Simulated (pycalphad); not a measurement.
An equivalent pycalphad script:

```python
from pycalphad import Database, equilibrium, calculate, variables as v
import numpy as np
db = Database('COST507.tdb')
comps = ['CU', 'CR', 'VA']
phases = ['BCC_A2', 'FCC_A1', 'LIQUID']
eq = equilibrium(db, comps, phases, {v.X('CR'): 0.395, v.T: np.arange(2400, 499, -100), v.P: 101325, v.N: 1}, output=['HM', 'SM'])
```

Source of the numbers: pycalphad with the COST 507 light-alloy database (1999); pressure 1 atm. The database dates from 1999; later assessments differ in places, in temperatures and in the compounds included. Amounts are mole fractions of atoms. Diffusion is slow at the low end, where real alloys seldom reach equilibrium.

Results at three of the temperatures:

```
T = 2400.00 K, P = 101325 Pa, N = 1 mol of atoms
G = -165939 J/mol, H = 95027 J/mol, S = 108.74 J/(mol K)  (SER reference)
chemical potentials (J/mol): Cu -173785, Cr -153922
phase             fraction      x(Cu)      x(Cr)
LIQUID              1.0000     0.6050     0.3950
```

```
T = 2100.00 K, P = 101325 Pa, N = 1 mol of atoms
G = -134077 J/mol, H = 83415 J/mol, S = 103.57 J/(mol K)  (SER reference)
chemical potentials (J/mol): Cu -142487, Cr -121196
phase             fraction      x(Cu)      x(Cr)
LIQUID              1.0000     0.6050     0.3950
```

```
T = 1500.00 K, P = 101325 Pa, N = 1 mol of atoms
G = -77774 J/mol, H = 44792 J/mol, S = 81.71 J/(mol K)  (SER reference)
chemical potentials (J/mol): Cu -83865, Cr -68444
phase             fraction      x(Cu)      x(Cr)
LIQUID              0.6296     0.9609     0.0391
BCC_A2              0.3704   7.91e-08     1.0000
```

Changes of the phase set, refined by bisection:

| T (K) | phases above | phases below |
|---|---|---|
| 1813.1 | LIQUID | BCC_A2 + LIQUID |
| 1347 ± 3 | BCC_A2 + LIQUID | BCC_A2 + FCC_A1 |

FCC_A1 is fcc; BCC_A2 is bcc.
